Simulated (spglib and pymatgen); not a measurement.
## La2Pt2O7 in Fd-3m

Space group Fd-3m, origin choice 1 (No. 227); a = b = c = 10.543 Å, α = β = γ = 90.00°

```json
[
 {"atom": "La", "site": "16d", "symmetry": ".-3m", "x": "0.6250", "y": "0.6250", "z": "0.6250"},
 {"atom": "Pt", "site": "16c", "symmetry": ".-3m", "x": "0.1250", "y": "0.1250", "z": "0.1250"},
 {"atom": "O", "site": "48f", "symmetry": "2.mm", "x": "0.0000", "y": "0.0000", "z": "0.2067"},
 {"atom": "O", "site": "8b", "symmetry": "-43m", "x": "0.5000", "y": "0.5000", "z": "0.5000"}
]
```

Describe the stacking of atomic layers parallel to (110) and the surface mesh of an ideal cut.

Surface mesh 7.455 Å × 10.543 Å, angle 90.0°, area 78.61 Å². The stacking repeats (up to a lateral shift) every 3.728 Å. Layers (atoms within 0.1 Å grouped), per mesh:

```csv
layer,height (Å),atoms,formal charge,gap to next (Å)
1,0.00,La2 O6 Pt2,+2,1.54
2,1.54,O4,-8,0.32
3,1.86,La2 Pt2,+14,0.32
4,2.19,O4,-8,1.54
```

With formal charges La +3, Pt +4, O -2: every repeat unit of whole layers carries a dipole, Tasker type III (polar); the ideal cut needs charge compensation.

Structure: Materials Project mp-755026, relaxed with DFT. Analysis: spglib and pymatgen, 0.01 Å.
